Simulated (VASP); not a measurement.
**TeS with optPBE-vdW: from relaxation to properties**

Wanted: the relaxed cell of TeS and its properties. The steps: rough relaxation of the start cell, relaxing cell and atoms (optPBE-vdW), density, ELF and potential (optPBE-vdW), bands along the symmetry lines (optPBE-vdW), total and projected DOS (optPBE-vdW), core-level energies (optPBE-vdW) and field gradients at the nuclei (optPBE-vdW). The cell is invented: it takes the structure of a Materials Project entry for Te (space group 166 there), with some of its atoms replaced by other elements, volume scaled by an estimate. It may not be a known or stable phase.

Program: VASP 6.6.1. Level of theory: optPBE-vdW; plane waves and PAW (Te, S); invented cell. Results are calculated unless marked as measured.

### Step 1. Set-up

Before any relaxation, the start is as follows. The structure is monoclinic, space group P2/m (No. 10). The conventional cell has a = 2.995 Å, b = 4.379 Å, c = 4.087 Å, α = 90.00°, β = 95.80°, γ = 90.00°. Te has 2 Te at 2.99 Å and 4 S at 2.99 Å nearest. Nearest to S lie 2 S at 2.99 Å and 4 Te at 2.99 Å. It derives from Te. it takes the structure of a Materials Project entry for Te (space group 166 there), with some of its atoms replaced by other elements, volume scaled by an estimate. Farther neighbours and most contacts between anions are not listed.

Structure file:

```cif
data_structure
_symmetry_space_group_name_H-M 'P2/m'
_symmetry_Int_Tables_number 10
_cell_length_a 2.9947
_cell_length_b 4.3786
_cell_length_c 4.0867
_cell_angle_alpha 90.000
_cell_angle_beta 95.796
_cell_angle_gamma 90.000
_cell_volume 53.31
loop_
_atom_site_label
_atom_site_type_symbol
_atom_site_symmetry_multiplicity
_atom_site_Wyckoff_symbol
_atom_site_fract_x
_atom_site_fract_y
_atom_site_fract_z
_atom_site_occupancy
Te1 Te 1 g 0.50000 0.00000 0.50000 1
S1 S 1 e 0.50000 0.50000 0.00000 1
```

### Step 2. Rough relaxation of the start cell

The start is only an estimate, so a cheap relaxation brings it near a minimum before any careful run. optPBE-vdW pairs nonlocal correlation with a PBE-like exchange and tends to long distances. LUSE_VDW switches on a nonlocal correlation term for dispersion.

INCAR reads:

```
SYSTEM = TeS
PREC = Normal
ENCUT = 400
EDIFF = 1E-05
NELM = 60
ISMEAR = -1
SIGMA = 0.05
LREAL = .FALSE.
ALGO = Fast
GGA = OR
AGGAC = 0
LUSE_VDW = .TRUE.
LASPH = .TRUE.
NBANDS = 12
LORBIT = 11
LWAVE = .FALSE.
LCHARG = .FALSE.
IBRION = 2
NSW = 40
ISIF = 3
EDIFFG = -0.04
```

POSCAR reads:

```
TeS
1.0
    2.9947120000      0.0000000000      0.0000000000
    0.0000000000      4.3786320000      0.0000000000
   -0.4126660000      0.0000000000      4.0657710000
Te S
1 1
Direct
    0.5000000000      0.0000000000      0.5000000000
    0.5000000000      0.5000000000      0.0000000000
```

KPOINTS reads:

```
Automatic mesh
0
Gamma
6 4 4
0 0 0
```

Potentials, in the order of the species: Te and S (PBE family, release 64).

Launch:

```console
mpirun -np 1 vasp_std
```

Output:

```text
[banner, memory and clock lines left out]
running    1 mpi-ranks, on    1 nodes
 distrk:  each k-point on    1 cores,    1 groups
 distr:  one band on    1 cores,    1 groups

 POSCAR found type information on POSCAR TeS
 POSCAR found :  2 types and       2 ions
|                                                                             |
|               ----> ADVICE to this user running VASP <----                  |
|                                                                             |
|     You have switched on vdW-DFT.                                           |
|     This routine was written and supplied by Jiri Klimes. We recommend      |
|     that you carefully read and cite the following publications:            |
|       J. Klimes, D.R. Bowler, A. Michelides                                 |
|          J. Phys.: Cond Matt. 22 022201 (2010)                              |
|       J. Klimes, D.R. Bowler, A. Michelides                                 |
|          Phys. Rev. B. 83, 195131 (2011)                                    |
|     and references therein.                                                 |
|                                                                             |

|                                                                             |
|               ----> ADVICE to this user running VASP <----                  |
|                                                                             |
|     You enforced a specific xc type in the INCAR file but a different       |
|     [... a line on the potential file left out ...]
|     I HOPE YOU KNOW WHAT YOU ARE DOING!                                     |
|                                                                             |

 LDA part: xc-table for (Slater+PW92), standard interpolation
 POSCAR, INCAR and KPOINTS ok, starting setup
 FFT: planning ... GRIDC
 FFT: planning ... GRID_SOFT
 FFT: planning ... GRID
 WAVECAR not read
 entering main loop
       N       E                     dE             d eps       ncg     rms          rms(c)
DAV:   1     0.460110074434E+02    0.46011E+02   -0.42340E+03  1008   0.669E+02
DAV:   2    -0.783473885021E+00   -0.46794E+02   -0.44677E+02  1436   0.123E+02
DAV:   3    -0.324663555641E+01   -0.24632E+01   -0.24500E+01  1272   0.313E+01
DAV:   4    -0.327509186538E+01   -0.28456E-01   -0.28450E-01  1216   0.417E+00
DAV:   5    -0.327563048943E+01   -0.53862E-03   -0.53862E-03  1272   0.554E-01    0.907E+00
RMM:   6    -0.296963908722E+01    0.30599E+00   -0.44392E-01  1008   0.272E+00    0.591E+00
RMM:   7    -0.296602178085E+01    0.36173E-02   -0.24146E-02  1008   0.100E+00    0.344E+00
RMM:   8    -0.296760428921E+01   -0.15825E-02   -0.14068E-02  1008   0.814E-01    0.290E-01
RMM:   9    -0.296749027043E+01    0.11402E-03   -0.20098E-03  1008   0.311E-01    0.226E-01
RMM:  10    -0.296757043037E+01   -0.80160E-04   -0.55577E-04  1008   0.181E-01    0.625E-02
RMM:  11    -0.296755424051E+01    0.16190E-04   -0.12649E-04  1008   0.858E-02    0.394E-02
RMM:  12    -0.296755733807E+01   -0.30976E-05   -0.33895E-05   898   0.460E-02
   1 F= -.29675573E+01 E0= -.29635723E+01  d E =-.296756E+01
 curvature:   0.00 expect dE= 0.000E+00 dE for cont linesearch  0.000E+00
 trial: gam= 0.00000 g(F)=  0.150E-61 g(S)=  0.186E+00 ort = 0.000E+00 (trialstep = 0.100E+01)
 search vector abs. value=  0.186E+00
 bond charge predicted
       N       E                     dE             d eps       ncg     rms          rms(c)
DAV:   1    -0.328294866894E+01   -0.31539E+00   -0.10146E+01  1096   0.188E+01    0.383E+00
RMM:   2    -0.311690812757E+01    0.16604E+00   -0.34686E-01  1008   0.388E+00    0.175E+00
RMM:   3    -0.304359610810E+01    0.73312E-01   -0.12946E-01  1008   0.227E+00    0.528E-01
RMM:   4    -0.304232525034E+01    0.12709E-02   -0.20928E-02  1008   0.103E+00    0.708E-01
RMM:   5    -0.304259450843E+01   -0.26926E-03   -0.22518E-03  1016   0.395E-01    0.908E-01
RMM:   6    -0.304258305316E+01    0.11455E-04   -0.10902E-03  1008   0.264E-01    0.160E-01
RMM:   7    -0.304259296637E+01   -0.99132E-05   -0.23467E-04  1019   0.122E-01    0.202E-01
RMM:   8    -0.304259861962E+01   -0.56533E-05   -0.52984E-05   885   0.564E-02
   2 F= -.30425986E+01 E0= -.30367714E+01  d E =-.750413E-01
[... from here on, the cycles between the ionic steps are left out ...]
   3 F= -.30446218E+01 E0= -.30392546E+01  d E =-.770644E-01
   4 F= -.30541721E+01 E0= -.30476532E+01  d E =-.955036E-02
   5 F= -.31075530E+01 E0= -.31004101E+01  d E =-.629313E-01
   6 F= -.31377123E+01 E0= -.31300096E+01  d E =-.930905E-01
   7 F= -.31429351E+01 E0= -.31349455E+01  d E =-.983134E-01
   8 F= -.31427497E+01 E0= -.31347706E+01  d E =-.981279E-01
   9 F= -.31437042E+01 E0= -.31356292E+01  d E =-.990824E-01
  10 F= -.31447074E+01 E0= -.31366383E+01  d E =-.100319E-02
  11 F= -.31475002E+01 E0= -.31394963E+01  d E =-.379599E-02
  12 F= -.31522326E+01 E0= -.31444950E+01  d E =-.852838E-02
  13 F= -.31593203E+01 E0= -.31524860E+01  d E =-.156161E-01
  14 F= -.31636917E+01 E0= -.31591283E+01  d E =-.199875E-01
  15 F= -.31643061E+01 E0= -.31592129E+01  d E =-.206019E-01
  16 F= -.31731115E+01 E0= -.31682409E+01  d E =-.880544E-02
  17 F= -.31965066E+01 E0= -.31921411E+01  d E =-.322005E-01
  18 F= -.32279209E+01 E0= -.32241366E+01  d E =-.636148E-01
  19 F= -.32163635E+01 E0= -.32122365E+01  d E =-.520574E-01
  20 F= -.32360823E+01 E0= -.32323565E+01  d E =-.717762E-01
  21 F= -.32388316E+01 E0= -.32351934E+01  d E =-.274931E-02
  22 F= -.32461926E+01 E0= -.32427560E+01  d E =-.101103E-01
  23 F= -.32565076E+01 E0= -.32531510E+01  d E =-.204253E-01
  24 F= -.32567825E+01 E0= -.32541569E+01  d E =-.207002E-01
  25 F= -.32603157E+01 E0= -.32570573E+01  d E =-.242334E-01
  26 F= -.32603665E+01 E0= -.32571590E+01  d E =-.242842E-01
  27 F= -.32621945E+01 E0= -.32590814E+01  d E =-.182802E-02
  28 F= -.32663073E+01 E0= -.32633947E+01  d E =-.594081E-02
  29 F= -.32683110E+01 E0= -.32654634E+01  d E =-.794447E-02
 curvature:  -2.44 expect dE=-0.109E-02 dE for cont linesearch -0.259E-03
 ZBRENT: bracketing found
 ZBRENT: interpolating
 opt :   4.7430  next Energy=    -3.268596 (dE=-0.823E-02)
 bond charge predicted
       N       E                     dE             d eps       ncg     rms          rms(c)
DAV:   1    -0.326885175177E+01   -0.54510E-03   -0.92870E-02  1156   0.184E+00    0.184E-01
RMM:   2    -0.326868700440E+01    0.16475E-03   -0.19690E-03  1008   0.321E-01    0.103E-01
RMM:   3    -0.326857753225E+01    0.10947E-03   -0.39717E-04  1008   0.144E-01    0.166E-02
RMM:   4    -0.326858691041E+01   -0.93782E-05   -0.48551E-05   937   0.569E-02
  30 F= -.32685869E+01 E0= -.32657622E+01  d E =-.822040E-02
 curvature:  -2.68 expect dE=-0.781E-03 dE for cont linesearch -0.351E-05
 trial: gam= 0.01779 g(F)=  0.169E-61 g(S)=  0.291E-03 ort = 0.716E-04 (trialstep = 0.140E+01)
 search vector abs. value=  0.295E-03
 reached required accuracy - stopping structural energy minimisation
```

Wall time 6.1 min (1 MPI rank of Intel Xeon Platinum 8259CL at 2.50GHz (Skylake/Cascade Lake), shared host); peak memory 0.24 GiB.

The logs omit lines about the potential files and the build; timing stands in the text.

OUTCAR, selected parts (step 2):

```text
ion  position               nearest neighbor table
   1  0.500  0.000  0.500-   2 2.99   2 2.99   2 2.99   2 2.99
   2  0.500  0.500  0.000-   1 2.99   1 2.99   1 2.99   1 2.99

  LATTYP: Found a simple monoclinic cell.
 ALAT       =     2.9947120000
 B/A-ratio  =     1.4621212324
 C/A-ratio  =     1.3646252610
 COS(beta)  =    -0.1009788032

 Subroutine GETGRP returns: Found  4 space group operations
 (whereof  4 operations were pure point group operations)

The static configuration has the point symmetry C_2h.

 Found     42 irreducible k-points:

   k-points           NKPTS =     42   k-points in BZ     NKDIM =     42   number of bands    NBANDS=     12

   dimension x,y,z NGX =    16 NGY =   24 NGZ =   20
   dimension x,y,z NGXF=    32 NGYF=   48 NGZF=   40

   ENCUT  =  400.0 eV  29.40 Ry    5.42 a.u.   4.88  7.14  6.66*2*pi/ulx,y,z

   NELECT =      12.0000    total number of electrons

 k-points in reciprocal lattice and weights: Automatic mesh
   0.00000000  0.00000000  0.00000000       0.010
   0.16666667  0.00000000 -0.00000000       0.021
   0.33333333  0.00000000 -0.00000000       0.021
   0.50000000  0.00000000  0.00000000       0.010
   0.00000000  0.25000000  0.00000000       0.021
   0.16666667  0.25000000 -0.00000000       0.042
   0.33333333  0.25000000 -0.00000000       0.042
   0.50000000  0.25000000  0.00000000       0.021
   0.00000000  0.50000000  0.00000000       0.010
[...]
0.33333333  0.50000000  0.50000000       0.021
   0.50000000  0.50000000  0.50000000       0.010

 average (electrostatic) potential at core
       1 -89.8318       2 -86.2820

 E-fermi :   5.4905

 k-point     1 :       0.0000    0.0000    0.0000
  band No.  band energies     occupation
      1      -9.1441      2.00000
      2      -3.4651      2.00000
      3       1.1318      2.00000
      4       1.1393      2.00000
      5       3.8698      2.00000
      6       8.0883      0.00000
      7       8.5576      0.00000
      8       8.5608      0.00000
      9       8.8314      0.00000
     10      10.3551      0.00000
    ...

 k-point     2 :       0.1667    0.0000   -0.0000
  band No.  band energies     occupation
      1      -9.0058      2.00000
      2      -3.3103      2.00000
      3       1.2412      2.00000
      4       1.2487      2.00000
      5       2.6682      2.00000
      6       6.9613      0.00000
      7       8.6770      0.00000
      8       8.6801      0.00000
      9       9.0489      0.00000
     10      12.4868      0.00000
    ...

 k-point     3 :       0.3333    0.0000   -0.0000
  band No.  band energies     occupation
    ...
      2      -2.9368      2.00000
      3       0.8829      2.00000
      4       1.4753      2.00000
      5       1.4827      2.00000
      6       5.4795      1.11006
      7       8.9532      0.00000
      8       8.9564      0.00000
      9       9.5842      0.00000
     10      12.9843      0.00000
     11      12.9930      0.00000
    ...

Total vdW correction in eV:      2.0050453

  Total        0.0517270      0.0759452      0.0600556      0.0000000      0.0000000      0.0024514
  in kB        1.5668907      2.3004982      1.8191771      0.0000000      0.0000000      0.0742569
  external PRESSURE =       1.8955220 kB  Pullay stress =       0.0000000 kB

  energy-cutoff  :      400.00
  volume of cell :       52.89
      direct lattice vectors                 reciprocal lattice vectors
     3.473440411  0.000000000  0.210299147     0.286831504  0.000000000  0.017631367
     0.000000000  3.897463819  0.000000000     0.000000000  0.256577109  0.000000000
    -0.239272607  0.000000000  3.892546833    -0.015496389  0.000000000  0.255948658

 POSITION                                       TOTAL-FORCE (eV/Angst)
 -----------------------------------------------------------------------------------
      1.61708      0.00000      2.05142        -0.000000      0.000000      0.000000
      1.73672      1.94873      0.10515         0.000000      0.000000      0.000000
 -----------------------------------------------------------------------------------
    total drift:                                0.000000      0.000000     -0.000000

  FREE ENERGIE OF THE ION-ELECTRON SYSTEM (eV)
  ---------------------------------------------------
  free  energy   TOTEN  =        -3.2685869104 eV

  energy  without entropy=       -3.2629374153  energy(sigma->0) =       -3.26576216

Total vdW correction in eV:      2.0050415

 reached required accuracy - stopping structural energy minimisation

 total charge
# of ion       s       p       d       tot
------------------------------------------
    1        1.461   1.691   0.059   3.212
    2        1.405   2.209   0.000   3.614
--------------------------------------------------
tot          2.867   3.900   0.059   6.826

[... 3 further parts left out ...]
```

CONTCAR:

```
TeS
   1.00000000000000
     3.4734404106118153    0.0000000000000000    0.2102991468702297
     0.0000000000000000    3.8974638187020383    0.0000000000000000
    -0.2392726071280179    0.0000000000000000    3.8925468334662061
  Te              S
     1     1
Direct
     0.5000000000000000    0.0000000000000000    0.5000000000000000
     0.5000000000000000    0.5000000000000000    0.0000000000000000
```

The k-mesh is coarse for a metal. This relaxation is a rough one on cheap settings, only to bring the start near its minimum. The PAW data sets were made with PBE, which is usual practice but a small mismatch for other functionals. The run keeps the 4 symmetry operations of its start, so it cannot find a distortion of lower symmetry.

The steps of the relaxation (22 of 30):

```
step  energy less that of the first step (eV)  largest force (eV/Å)  pressure (GPa)  volume (Å³)
   1                                   0.0000                0.0000           -3.15        53.31
   2                                  -0.0750                0.0000            1.89        49.31
   4                                  -0.0866                0.0000            0.21        50.64
   5                                  -0.1400                0.0000           -1.72        52.94
   7                                  -0.1754                0.0000           -4.33        56.52
   8                                  -0.1752                0.0000           -3.64        55.41
   9                                  -0.1761                0.0000           -3.84        55.89
  11                                  -0.1799                0.0000           -3.98        56.15
  12                                  -0.1847                0.0000           -4.14        56.53
  13                                  -0.1918                0.0000           -4.39        57.30
  15                                  -0.1967                0.0000           -4.47        58.13
  16                                  -0.2056                0.0000           -4.27        57.93
  18                                  -0.2604                0.0000           -2.21        56.15
  19                                  -0.2488                0.0000            1.48        53.79
  20                                  -0.2685                0.0000           -0.94        55.26
  22                                  -0.2786                0.0000           -0.72        54.65
  23                                  -0.2890                0.0000           -0.32        53.74
  24                                  -0.2892                0.0000            0.71        51.91
  26                                  -0.2928                0.0000            0.15        52.77
  27                                  -0.2946                0.0000            0.16        52.79
  29                                  -0.3008                0.0000            0.20        52.90
  30                                  -0.3010                0.0000            0.19        52.89
```

| cell as run | before | after | change |
| --- | --- | --- | --- |
| a (Å) | 2.995 | 3.480 | +16.2 % |
| b (Å) | 4.379 | 3.897 | -11.0 % |
| c (Å) | 4.087 | 3.900 | -4.6 % |
| β (°) | 95.80 | 90.05 | -6.0 % |
| volume (Å³/atom) | 26.66 | 26.45 | -0.8 % |

The relaxed structure:

```xyz
2
Lattice="3.4734 0.0000 0.2103 0.0000 3.8975 0.0000 -0.2393 0.0000 3.8925" Properties=species:S:1:pos:R:3 pbc="T T T"
Te    1.6171    0.0000    2.0514
S     1.7367    1.9487    0.1051
```

Numbers from this step:

```yaml
electrons: 12
bands: 12
irreducible_k_points: 42
symmetry_operations: 4
free_energy_toten: -3.269 eV
energy_at_zero_smearing: -3.266 eV
fermi_energy: 5.490 eV
pressure: 0.1896 GPa
metallic: yes
scf_cycles_over_all_ionic_steps: 192
```

It ends with forces that vanish by symmetry and a pressure of 0.19 GPa.

[end of part 1 of 4]

[Lines on the potential files, build, host, timing and source positions are cut from VASP's logs without a mark.]

[Logs are printed without paths, hosts, clocks, repeated set-up lines and the standing remarks that a program may print on its own settings, such as how far it seeks lower states.]

[Hosts, paths, dates, database ids (printed as entryN), source tags and the programs' standing remarks are cut or masked in the printed files.]

[A measured line is paired with the nearest computed mode of its activity, which favours agreement.]

[In band tables of VASP the shares of atoms and orbitals are scaled to a sum of 1 inside the atoms' spheres.]
